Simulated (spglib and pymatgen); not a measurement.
Sr3Tl5: a form to analyse

```cif
data_Sr12Tl20
_chemical_formula_sum 'Sr12 Tl20'
_space_group_name_H-M_alt 'Cmcm'
_space_group_IT_number 63
_space_group_name_Hall '-C 2c 2'
_cell_length_a 10.77089
_cell_length_b 8.59218
_cell_length_c 11.58553
_cell_angle_alpha 90.000
_cell_angle_beta 90.000
_cell_angle_gamma 90.000
loop_
_atom_site_label
_atom_site_type_symbol
_atom_site_symmetry_multiplicity
_atom_site_Wyckoff_symbol
_atom_site_fract_x
_atom_site_fract_y
_atom_site_fract_z
_atom_site_occupancy
Sr1 Sr 4 c 0.00000 0.39141 0.25000 1
Sr2 Sr 8 e 0.20678 0.00000 0.00000 1
Tl1 Tl 4 c 0.00000 0.01368 0.25000 1
Tl2 Tl 8 g 0.30191 0.21938 0.25000 1
Tl3 Tl 8 f 0.00000 0.69301 0.04208 1
```

Which lines does a powder of this crystal give with Fe Kα radiation (λ = 1.93735 Å)?

Simulated powder pattern, Fe Kα, λ = 1.93735 Å (kinematic, ideal powder, no thermal factors, no anomalous dispersion; the 30 strongest lines at most, above 1 %, up to 2θ = 90°):

```json
[
 {"2θ (°)": "19.19", "d (Å)": "5.811", "I/Imax (%)": "14", "hkl": "(111)"},
 {"2θ (°)": "20.72", "d (Å)": "5.385", "I/Imax (%)": "6.4", "hkl": "(200)"},
 {"2θ (°)": "25.51", "d (Å)": "4.387", "I/Imax (%)": "11", "hkl": "(112)"},
 {"2θ (°)": "26.06", "d (Å)": "4.296", "I/Imax (%)": "6.2", "hkl": "(020)"},
 {"2θ (°)": "28.43", "d (Å)": "3.944", "I/Imax (%)": "6.4", "hkl": "(202)"},
 {"2θ (°)": "33.64", "d (Å)": "3.348", "I/Imax (%)": "7.9", "hkl": "(113)"},
 {"2θ (°)": "35.41", "d (Å)": "3.185", "I/Imax (%)": "14", "hkl": "(311)"},
 {"2θ (°)": "38.95", "d (Å)": "2.905", "I/Imax (%)": "100", "hkl": "(222)"},
 {"2θ (°)": "39.08", "d (Å)": "2.896", "I/Imax (%)": "33", "hkl": "(004)"},
 {"2θ (°)": "39.37", "d (Å)": "2.876", "I/Imax (%)": "23", "hkl": "(312)"},
 {"2θ (°)": "40.97", "d (Å)": "2.768", "I/Imax (%)": "25", "hkl": "(130)"},
 {"2θ (°)": "42.17", "d (Å)": "2.693", "I/Imax (%)": "18", "hkl": "(400)"},
 {"2θ (°)": "42.18", "d (Å)": "2.692", "I/Imax (%)": "7.8", "hkl": "(131)"},
 {"2θ (°)": "44.95", "d (Å)": "2.534", "I/Imax (%)": "10", "hkl": "(223)"},
 {"2θ (°)": "45.32", "d (Å)": "2.514", "I/Imax (%)": "35", "hkl": "(313)"},
 {"2θ (°)": "52.49", "d (Å)": "2.190", "I/Imax (%)": "9.2", "hkl": "(115)"},
 {"2θ (°)": "56.21", "d (Å)": "2.056", "I/Imax (%)": "7.6", "hkl": "(511)"},
 {"2θ (°)": "57.90", "d (Å)": "2.001", "I/Imax (%)": "11", "hkl": "(134)"},
 {"2θ (°)": "58.84", "d (Å)": "1.972", "I/Imax (%)": "8.5", "hkl": "(404)"},
 {"2θ (°)": "65.31", "d (Å)": "1.795", "I/Imax (%)": "5.1", "hkl": "(600)"},
 {"2θ (°)": "66.25", "d (Å)": "1.773", "I/Imax (%)": "7.9", "hkl": "(243)"},
 {"2θ (°)": "68.48", "d (Å)": "1.722", "I/Imax (%)": "12", "hkl": "(530)"},
 {"2θ (°)": "69.34", "d (Å)": "1.703", "I/Imax (%)": "6.4", "hkl": "(531)"},
 {"2θ (°)": "70.71", "d (Å)": "1.674", "I/Imax (%)": "9.8", "hkl": "(226)"},
 {"2θ (°)": "77.25", "d (Å)": "1.552", "I/Imax (%)": "8.7", "hkl": "(515)"},
 {"2θ (°)": "80.62", "d (Å)": "1.497", "I/Imax (%)": "17", "hkl": "(352)"},
 {"2θ (°)": "81.73", "d (Å)": "1.481", "I/Imax (%)": "9.3", "hkl": "(317)"},
 {"2θ (°)": "81.77", "d (Å)": "1.480", "I/Imax (%)": "10", "hkl": "(534)"},
 {"2θ (°)": "86.78", "d (Å)": "1.410", "I/Imax (%)": "5.9", "hkl": "(713)"},
 {"2θ (°)": "89.01", "d (Å)": "1.382", "I/Imax (%)": "5.8", "hkl": "(535)"}
]
```

Structure: Materials Project mp-1188539, relaxed with DFT. Analysis: spglib and pymatgen, 0.01 Å.
